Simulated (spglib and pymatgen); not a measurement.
```cif
data_P6Sm2Zn6
_chemical_formula_sum 'Sm2 Zn6 P6'
_space_group_name_H-M_alt 'P63/mmc'
_space_group_IT_number 194
_space_group_name_Hall '-P 6c 2c'
_cell_length_a 4.00104
_cell_length_b 4.00104
_cell_length_c 19.92394
_cell_angle_alpha 90.000
_cell_angle_beta 90.000
_cell_angle_gamma 120.000
loop_
_atom_site_label
_atom_site_type_symbol
_atom_site_symmetry_multiplicity
_atom_site_Wyckoff_symbol
_atom_site_fract_x
_atom_site_fract_y
_atom_site_fract_z
_atom_site_occupancy
Sm1 Sm 2 a 0.00000 0.00000 0.00000 1
Zn1 Zn 2 d 0.66667 0.33333 0.25000 1
Zn2 Zn 4 f 0.33333 0.66667 0.12939 1
P1 P 2 c 0.33333 0.66667 0.25000 1
P2 P 4 f 0.66667 0.33333 0.08681 1
```

Problem. How many optical modes are there at Γ, of which symmetry, and which show in IR and Raman spectra?

Solution. Point group 6/mmm, 14 atoms in the primitive cell, 42 modes. Γ = 2A1g + 4B1g + 2E1g + 4E2g + 5A2u + 3B2u + 5E1u + 3E2u. Acoustic: A2u + E1u. IR active: 4A2u + 4E1u. Raman active: 2A1g + 2E1g + 4E2g. Silent: 4B1g + 3B2u + 3E2u. (Labels as in phonopy's character tables, standard setting.)

The structure is the DFT-relaxed one (GGA, GGA+U or r2SCAN) of Materials Project entry mp-15109. Worked out with spglib and pymatgen to 0.01 Å.
